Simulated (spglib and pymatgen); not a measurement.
```cif
data_Fe4Nb8O24
_chemical_formula_sum 'Nb8 Fe4 O24'
_space_group_name_H-M_alt 'P2/c'
_space_group_IT_number 13
_space_group_name_Hall '-P 2yc'
_cell_length_a 14.95508
_cell_length_b 5.83146
_cell_length_c 5.33325
_cell_angle_alpha 90.000
_cell_angle_beta 90.418
_cell_angle_gamma 90.000
loop_
_atom_site_label
_atom_site_type_symbol
_atom_site_symmetry_multiplicity
_atom_site_Wyckoff_symbol
_atom_site_fract_x
_atom_site_fract_y
_atom_site_fract_z
_atom_site_occupancy
Nb1 Nb 4 g 0.33480 0.17150 0.01590 1
Nb2 Nb 4 g 0.16490 0.66890 0.01030 1
Fe1 Fe 2 e 0.00000 0.14290 0.25000 1
Fe2 Fe 2 f 0.50000 0.65000 0.25000 1
O1 O 4 g 0.39790 0.09240 0.70440 1
O2 O 4 g 0.41750 0.39090 0.09140 1
O3 O 4 g 0.08150 0.11400 0.59070 1
O4 O 4 g 0.25870 0.14210 0.33930 1
O5 O 4 g 0.24090 0.64040 0.33680 1
O6 O 4 g 0.10160 0.40160 0.19410 1
```

### Question
How many optical modes are there at Γ, of which symmetry, and which show in IR and Raman spectra?

### Answer
Point group 2/m, 36 atoms in the primitive cell, 108 modes. Γ = 26Ag + 28Bg + 26Au + 28Bu. Acoustic: Au + 2Bu. IR active: 25Au + 26Bu. Raman active: 26Ag + 28Bg. Silent: none. (Labels as in phonopy's character tables, standard setting.)

### Question
Can this crystal be polar, piezoelectric or chiral, and how many independent tensor components has it?

### Answer
| Quantity | Result |
|---|---|
| Point group | 2/m |
| Centre of inversion | yes |
| Chiral (Sohncke) group | no |
| Spontaneous polarisation | forbidden |
| Dielectric tensor | 4 independent; non-zero ε11, ε22, ε33, ε13 |
| Piezoelectric tensor | all zero |
| Elastic tensor | 13 independent; non-zero C11, C12, C13, C15, C22, C23, C25, C33, C35, C44, C46, C55, C66 |

(Cartesian frame: b along y, a along x; Voigt indices.)

Coordinates from mp-1180571 of the Materials Project (computed, not measured). (spglib and pymatgen; tolerance 0.01 Å.)
